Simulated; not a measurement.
DFT, PBE, plane waves, the program's default PAW files: CsLiMnS2, atoms displaced (from the phase in space group 119, mp-1225894) (LiS2MnCs), 5 atoms, spin-polarised from a ferromagnetic start (5 μB on Mn). Basis and mesh were picked for this test and aren't claimed converged.

```json
{
  "cell": "7.66, 7.66, 7.66 Å; 148.4, 148.4, 45.2°",
  "distance_to_the_nearest_atom": "2.41 to 3.66 Å",
  "task": "single point",
  "k mesh": "4×4×6",
  "hamiltonian.xc": "pbe",
  "kind_of_files": "paw",
  "scf.occupations.method": "fermi_dirac",
  "scf.occupations.width": "0.05 eV",
  "output.forces": "true",
  "magnetization.spin_polarized": "true",
  "binding of workers (--pin)": "off",
  "k-point pools (--kpoint-pools)": "1",
  "memory maximum (--max-ram)": "8GiB",
  "accuracy": "medium (default)",
  "basis.precision": "auto (default)",
  "basis.xc_grid": "2 (default)",
  "scf.eigensolver.kind": "auto (default)",
  "scf.convergence.dr2_threshold": "1e-07 (default)",
  "scf.lower_state_search": "light (default)",
  "k-points after symmetry (for each spin)": "52",
  "bands_at_the_start": "27",
  "electrons": "39",
  "plane waves at Γ": "2379",
  "cutoff (eV)": "420",
  "FFT grid": "30×30×54",
  "symmetry_operations": "1"
}
```

Settings of this run: scf.mixing.algorithm = anderson, scf.mixing.preconditioner = auto, scf.mixing.ndim = 1, scf.algorithm = auto; 4 threads.

| iteration | dr2 (eV) | Hψ |
|---|---|---|
| 1 | 1.19e0 | 16727 |
| 2 | 4.58e-1 | 3998 |
| 3 | 2.40e-1 | 4195 |
| 4 | 1.39e-1 | 3041 |
| 5 | 8.30e-2 | 2811 |
| 6 | 5.05e-2 | 3228 |
| 7 | 3.26e-2 | 2912 |
| 8 | 1.89e-2 | 2904 |
| 9 | 1.19e-2 | 2824 |
| 10 | 7.82e-3 | 2832 |
| 11 | 5.20e-3 | 2840 |
| 12 | 3.49e-3 | 2808 |
| 13 | 2.35e-3 | 2824 |
| 14 | 1.59e-3 | 2808 |
| … | … | … |
| 21 | 1.05e-4 | 2808 |
| 22 | 7.13e-5 | 2808 |
| 23 | 4.87e-5 | 2808 |
| 24 | 3.33e-5 | 2808 |
| 25 | 2.28e-5 | 2808 |
| 26 | 1.56e-5 | 2808 |
| 27 | 1.07e-5 | 2808 |
| 28 | 7.38e-6 | 2808 |
| … | … | … |
| 33 | 1.16e-6 | 2808 |
| 34 | 8.01e-7 | 2808 |
| 35 | 5.52e-7 | 2808 |
| 36 | 3.83e-7 | 2808 |
| 37 | 2.66e-7 | 2808 |
| 38 | 1.85e-7 | 2808 |
| 39 | 1.29e-7 | 2808 |
| 40 | 8.92e-8 | 6282 |

It converged after 40 SCF iterations (all cycles of the run, searches included).

Question: Which change of one setting makes this cycle converge in far fewer steps?

Answer: Several could match; the one computed here: scf.mixing.ndim = 16 (13 SCF iterations (all cycles of the run, searches included)) or scf.mixing.ndim = not set (14 SCF iterations (all cycles of the run, searches included)) or scf.mixing.ndim = 4 (14 SCF iterations (all cycles of the run, searches included)), all else kept. With more settings changed, the fewest of all runs of this system: scf.mixing.algorithm = auto (default), scf.mixing.preconditioner = ldos, scf.mixing.ndim = not set (10). The first change moves the result by: energy under 0.001 meV/atom, forces (largest component) 0.0092 meV/Å, magnetization under 0.001 μB/atom, absolute magnetization under 0.001 μB/atom. Counts are of single runs.

Keys are those of the program.
